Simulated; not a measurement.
Potential energy curve for B2, triplet.

Levels: ROHF/aug-cc-pVDZ; ROMP2 = MP2 on ROHF/aug-cc-pVDZ, frozen core; ROCCSD = CCSD on ROHF/aug-cc-pVDZ, frozen core; ROCCSD(T) = CCSD(T) on ROHF/aug-cc-pVDZ, frozen core run with an electronic-structure code; CASSCF(6,8)/aug-cc-pVDZ; MRCISD+Q = FIC MRCISD+Q on CASSCF(6,8)/aug-cc-pVDZ, frozen core; NEVPT2 = unnamed code with SC NEVPT2 on CASSCF(6,8)/aug-cc-pVDZ, frozen core; NEVPT4(SD) = FIC NEVPT4(SD) on CASSCF(6,8)/aug-cc-pVDZ, frozen core; UKS-BLYP = unrestricted BLYP/aug-cc-pVDZ; UKS-PBE0 = unrestricted PBE0/aug-cc-pVDZ run with an electronic-structure code; UKS-PBE = unrestricted PBE/aug-cc-pVDZ; FCI = unnamed code with full CI/aug-cc-pVDZ, frozen core.

All curves are set to zero at 1.64 Å and compared with full CI in the same basis at 1.64, 1.72, 1.76, 1.85 Å.

Task: Order the methods by the spread of their error (largest minus smallest) over these points.

Result: NEVPT4(SD) has the smallest spread and ROCCSD(T) the largest. In order (kJ/mol): NEVPT4(SD) 0.05, MRCISD+Q 0.05, NEVPT2 0.06, CASSCF(6,8) 2.00, UKS-BLYP 5.36, UKS-PBE 8.24, UKS-PBE0 15.78, ROHF 32.83, ROMP2 46.18, ROCCSD 46.43, ROCCSD(T) 46.91.

Errors against full CI at some of the points (kJ/mol):

```csv
method,1.85 Å
NEVPT4(SD),0.0
MRCISD+Q,-0.1
NEVPT2,0.0
"CASSCF(6,8)",2.0
UKS-BLYP,-3.3
UKS-PBE,8.2
UKS-PBE0,15.8
ROHF,-32.8
ROMP2,-46.2
ROCCSD,-46.4
ROCCSD(T),-46.9
```

The scan ran from 1.19 to 6.47 Å; beyond the distances shown full CI changes its symmetry label. The T1 diagnostic of CCSD on the restricted reference of ROMP2, ROCCSD, ROCCSD(T) exceeds 0.045 at 1.19, 1.54 to 1.85 Å. At the minimum ROCCSD, ROCCSD(T) lies far from FCI: another state is possible. The unrestricted determinant behind UKS-BLYP is spin-contaminated at 1.19 to 1.72 Å (<S²> up to 2.8, against 2.00 for a pure triplet). The unrestricted solution behind UKS-PBE0 changes between 1.76 and 1.85 Å, which can leave a kink. The unrestricted determinant behind UKS-PBE0 is spin-contaminated at 1.19 to 1.76 Å (<S²> up to 2.9, against 2.00 for a pure triplet). The unrestricted determinant behind UKS-PBE is spin-contaminated at 1.19 to 1.76 Å (<S²> up to 2.8, against 2.00 for a pure triplet). Also computed but left out beside FCI, since their determinant holds another spin at the minimum (<S²> over 0.7 above the pure value): UHF, UMP2, UCCSD, UCCSD(T), UCCSDT, UCCSDT(Q), UHF/6-31G*, UHF/STO-3G.
